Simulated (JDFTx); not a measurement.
BaAu2(1 0 -1 0) slab cut from bulk BaAu2 (space group P6/mmm, indices of the conventional cell, lattice of the Materials Project entry mp-30363, not re-optimised): 6 atoms in 6 planes, a 1x1 cell of 20.48 Å² (|a| = 4.214, |b| = 4.860 Å), 7.0 Å between the outermost planes, Au outermost, slab composition Ba2Au4, cell height 23.0 Å, 6×4×1 k mesh, Fermi smearing 0.01 Ha, no spin polarisation. Whether this polymorph is the ambient one wasn't checked.

Profiles through the double layer of this slab, charged, in CANDLE, water, 1 M NaCl; PBE, GBRV ultrasoft potentials, plane waves to 20/100 Ha, a modified build of JDFTx. z is the height above the outermost atoms, φ the plane-averaged electrostatic potential energy of an electron (zero in the bulk liquid), ρ_b the bound charge of solvent and ions, s the cavity shape function (0 in the solid, 1 in the liquid).

| z (Å) | n (e/Å³) | s | φ (eV) | ρ_b (10⁻³ e/Å³) |
|---|---|---|---|---|
| 0.97 | 0.0786 | 0.00 | -0.830 | -4.24 |
| 1.44 | 0.0205 | 0.02 | -0.291 | -2.11 |
| 1.91 | 0.0056 | 0.10 | -0.050 | 0.52 |
| 2.38 | 0.0016 | 0.29 | -0.021 | 1.17 |
| 2.85 | 0.0005 | 0.57 | -0.016 | 0.48 |
| 3.32 | 0.0001 | 0.82 | -0.013 | 0.14 |
| 3.79 | 0.0000 | 0.96 | -0.011 | 0.04 |
| 4.26 | 0.0000 | 1.00 | -0.009 | 0.01 |
| 4.73 | 0.0000 | 1.00 | -0.008 | 0.00 |
| 5.19 | 0.0000 | 1.00 | -0.007 | 0.00 |
| 5.66 | 0.0000 | 1.00 | -0.006 | 0.00 |
| 6.13 | 0.0000 | 1.00 | -0.005 | 0.00 |
| 6.60 | 0.0000 | 1.00 | -0.004 | 0.00 |
| 7.07 | 0.0000 | 1.00 | -0.004 | 0.00 |
| 7.54 | 0.0000 | 1.00 | -0.003 | 0.00 |

Question: Is the electrode positively or negatively charged, and roughly by how much?

Answer: Positively: σ = 4.0 μC/cm² per face. The liquid's bound charge is of the opposite sign overall, and far from the surface φ decays with the screening length (3.0 Å).
